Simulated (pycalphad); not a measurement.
Source of the numbers: pycalphad with the COST 507 light-alloy database (1999); pressure 1 atm. These are 1990s assessments: newer ones move some temperatures and phases. Kinetics are ignored, which matters at the lower temperatures.

Question: How does the equilibrium phase assembly of Fe-33.76Mn (at.%) change on cooling from 2050 K to 530 K?

Answer: 
```json
[
 {"T (K)": "1661.6", "phases above": "liquid", "phases below": "fcc + liquid"},
 {"T (K)": "1638.6", "phases above": "fcc + liquid", "phases below": "fcc"},
 {"T (K)": "629.6", "phases above": "fcc", "phases below": "bcc + fcc"}
]
```
Changes were sought between steps of 40 K, so a narrower field can be missed.
